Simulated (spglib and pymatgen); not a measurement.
**YbZn$_{11}$ structure problem**

An unreduced description of a crystal follows.

```xyz
24
Lattice="5.3369 5.3369 -3.4214 0.0000 10.6738 0.0000 16.0107 -5.3369 -3.4214" Properties=species:S:1:pos:R:3 pbc="T T T"
Yb     6.9450     6.1183    -2.3705
Yb     1.6081     6.1183    -0.6598
Zn    19.8044    -0.5099    -6.1429
Zn    16.3275     3.9326    -4.4322
Zn    10.0962     7.4096    -2.7216
Zn     4.2766     0.7814    -1.5151
Zn     5.6537     9.2695    -2.0194
Zn    19.8044     2.0727    -6.1429
Zn     8.2363    -1.4042    -2.0194
Zn    16.3275    -2.3698    -4.4322
Zn    12.2819     6.1183    -4.0811
Zn    14.9503     6.1183    -4.9365
Zn    17.6188     6.1183    -5.7918
Zn    14.4676     2.0727    -3.7300
Zn    10.0962     2.0727    -3.7300
Zn     8.2363     2.9671    -2.0194
Zn    14.4676    -0.5099    -3.7300
Zn    10.0962     4.8270    -2.7216
Zn    12.2819    -1.8870    -3.2258
Zn    12.2819     3.4499    -3.2258
Zn     5.6537     2.9671    -2.0194
Zn    10.0962    10.1639    -3.7300
Zn     2.8994     2.9671    -1.0109
Zn     2.8994     9.2695    -1.0109
```

Task: Find the space group, the conventional cell and the occupied Wyckoff positions.

Result: Tetragonal, point group 4/mmm, Pearson symbol tI48; the primitive cell holds 24 atoms. Sites, in one of the equivalent choices of origin:

Space group I4₁/amd, origin choice 1 (No. 141); a = b = 10.6738 Å, c = 6.8427 Å, α = β = γ = 90.00°

```tsv
atom	site	symmetry	x	y	z
Yb	4b	-4m2	0.0000	0.0000	0.5000
Zn	32i	1	0.2048	0.1210	0.1987
Zn	4a	-4m2	0.0000	0.0000	0.0000
Zn	8c	.2/m.	0.0000	0.2500	0.1250
```

Coordinates from mp-864767 of the Materials Project (computed, not measured). Analysis: spglib and pymatgen, 0.01 Å.
